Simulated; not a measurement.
## Functionals side by side, with their cost (level): NaCaYCdF8 (P1, 12 atoms in the cell)

Cell: a = 6.7112 Å, b = 6.7112 Å, c = 6.7112 Å, α = 131.57°, β = 131.57°, γ = 70.91°.

Program: an electronic-structure code, default PAW files made with PBE; each row names its functional.

Base settings: basis.ecutwfc = 420 eV; kpoints.mp_grid.grid = 2 2 3; hamiltonian.xc = hse06; hamiltonian.pseudopotentials = {kind: paw} (the program's default PAW files); scf.occupations.method = gaussian; scf.occupations.width = 0.02 eV.

Differences are taken from HSE06, a reference of convenience: it is no measurement, and no ranking of the functionals follows.

Core times come from one kind of shared machine and are given to one figure; runs under 30 s give none.

The starting cell comes from a database of computed structures (which also holds hypothetical and non-ambient phases and stackings), without a prior relaxation at this level. Its atoms were displaced at random from the sites of space group no. 119. In the base run, forces exceed 1 eV/Å. The program's pressure includes its estimate of the finite-basis (Pulay) stress.

| level | gap on the mesh less reference (eV) | pressure less reference (GPa) | largest difference in the force on any atom (eV/Å) | core time / reference (rough) |
|---|---|---|---|---|
| PBEsol | -2.269 | -1.48 | 0.083 | – |
| PBE0 | 0.769 | -0.13 | 0.010 | 0.9 |
| HSE06 | 0.000 | 0.00 | 0.000 | 1 |

PBEsol ran in under 30 s, against roughly 200 s for HSE06.

Keys are those of the program.
